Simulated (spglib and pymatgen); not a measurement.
The cell below is in an arbitrary setting: basis, origin, orientation and order of atoms are not standard.

```yaml
crystal:
  lattice:
    - [-4.40987, -4.40987, 9.73998]
    - [0.00000, 4.40987, 0.00000]
    - [0.00000, -4.40987, -9.73998]
  atoms:
    - { symbol: La, position: [0.44149, 0.20097, 0.35146] }
    - { symbol: La, position: [0.94149, 0.25633, 0.40682] }
    - { symbol: Sb, position: [0.44149, 0.97865, 0.62914] }
    - { symbol: Sb, position: [0.94149, 0.47865, 0.12914] }
    - { symbol: Te, position: [0.94149, 0.60612, 0.75661] }
    - { symbol: Te, position: [0.44149, 0.85118, 0.00167] }
```

Task: Reduce this cell to its standard setting and name the space group.

Result: Tetragonal, point group 4/mmm, Pearson symbol tP6; the primitive cell holds 6 atoms. Sites, in one of the equivalent choices of origin:

Space group P4/nmm, origin choice 1 (No. 129); a = b = 4.410 Å, c = 9.740 Å, α = β = γ = 90.00°

```csv
atom,site,symmetry,x,y,z
La,2c,4mm,0.5000,0.0000,0.2777
Sb,2a,-4m2,0.0000,0.0000,0.0000
Te,2c,4mm,0.0000,0.5000,0.3725
```

Structure: Materials Project mp-1018747, relaxed with DFT. Analysis: spglib and pymatgen, 0.01 Å.
